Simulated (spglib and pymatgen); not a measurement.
## Sr₂NbGaO₆ in Fm-3m

Space group Fm-3m (No. 225); a = b = c = 8.0004 Å, α = β = γ = 90.00°

```tsv
atom	site	symmetry	x	y	z
Sr	8c	-43m	0.2500	0.2500	0.2500
Nb	4a	m-3m	0.0000	0.0000	0.0000
Ga	4b	m-3m	0.5000	0.5000	0.5000
O	24e	4m.m	0.0000	0.0000	0.2508
```

### Question
Decompose the zone-centre vibrations into irreducible representations and say which are IR or Raman active.

### Answer
Point group m-3m, 10 atoms in the primitive cell, 30 modes. Γ = A1g + Eg + T1g + 2T2g + 5T1u + T2u. Acoustic: T1u. IR active: 4T1u. Raman active: A1g + Eg + 2T2g. Silent: T1g + T2u. (Labels as in phonopy's character tables, standard setting.)

Structure: Materials Project mp-1218739, relaxed with DFT. By spglib and pymatgen, symprec 0.01 Å.
